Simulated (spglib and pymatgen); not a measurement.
```xyz
4
Lattice="-2.0526 2.0526 4.0027 2.0526 -2.0526 4.0027 2.0526 2.0526 -4.0027" Properties=species:S:1:pos:R:3 pbc="T T T"
Pd     0.0000     0.0000     0.0000
Au     0.0000     2.0526     2.0013
Au     2.0526     0.0000     2.0013
Au     0.0000     0.0000     4.0027
```

Determine the space group and list the independent atoms.

Tetragonal, point group 4/mmm, Pearson symbol tI8; the primitive cell holds 4 atoms. Sites, in one of the equivalent choices of origin:

Space group I4/mmm (No. 139); a = b = 4.105 Å, c = 8.005 Å, α = β = γ = 90.00°

| atom | site | symmetry | x | y | z |
|---|---|---|---|---|---|
| Pd | 2a | 4/mmm | 0.0000 | 0.0000 | 0.0000 |
| Au | 4d | -4m2 | 0.0000 | 0.5000 | 0.2500 |
| Au | 2b | 4/mmm | 0.0000 | 0.0000 | 0.5000 |

Structure: Materials Project mp-973839, relaxed with DFT. Analysis: spglib and pymatgen, 0.01 Å.
